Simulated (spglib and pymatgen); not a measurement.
Space group I4/m (No. 87); a = b = 10.0881 Å, c = 3.2134 Å, α = β = γ = 90.00°

| atom | site | symmetry | x | y | z |
|---|---|---|---|---|---|
| K | 2b | 4/m.. | 0.0000 | 0.0000 | 0.5000 |
| Ir | 8h | m.. | 0.1662 | 0.3513 | 0.0000 |
| O | 8h | m.. | 0.4532 | 0.1597 | 0.0000 |
| O | 8h | m.. | 0.2026 | 0.1501 | 0.0000 |

Question: Generate every atomic position in the conventional cell.

Answer: 26 atoms, in fractional coordinates:

| atom | x | y | z |
|---|---|---|---|
| K | 0.0000 | 0.0000 | 0.5000 |
| K | 0.5000 | 0.5000 | 0.0000 |
| Ir | 0.1487 | 0.6662 | 0.5000 |
| Ir | 0.1662 | 0.3513 | 0.0000 |
| Ir | 0.3338 | 0.1487 | 0.5000 |
| Ir | 0.3513 | 0.8338 | 0.0000 |
| Ir | 0.6487 | 0.1662 | 0.0000 |
| Ir | 0.6662 | 0.8513 | 0.5000 |
| Ir | 0.8338 | 0.6487 | 0.0000 |
| Ir | 0.8513 | 0.3338 | 0.5000 |
| O | 0.0468 | 0.3403 | 0.5000 |
| O | 0.1597 | 0.5468 | 0.0000 |
| O | 0.3403 | 0.9532 | 0.5000 |
| O | 0.4532 | 0.1597 | 0.0000 |
| O | 0.5468 | 0.8403 | 0.0000 |
| O | 0.6597 | 0.0468 | 0.5000 |
| O | 0.8403 | 0.4532 | 0.0000 |
| O | 0.9532 | 0.6597 | 0.5000 |
| O | 0.1501 | 0.7974 | 0.0000 |
| O | 0.2026 | 0.1501 | 0.0000 |
| O | 0.2974 | 0.3499 | 0.5000 |
| O | 0.3499 | 0.7026 | 0.5000 |
| O | 0.6501 | 0.2974 | 0.5000 |
| O | 0.7026 | 0.6501 | 0.5000 |
| O | 0.7974 | 0.8499 | 0.0000 |
| O | 0.8499 | 0.2026 | 0.0000 |

The structure is the DFT-relaxed one (GGA, GGA+U or r2SCAN) of Materials Project entry mp-1103777. Analysis: spglib and pymatgen, 0.01 Å.
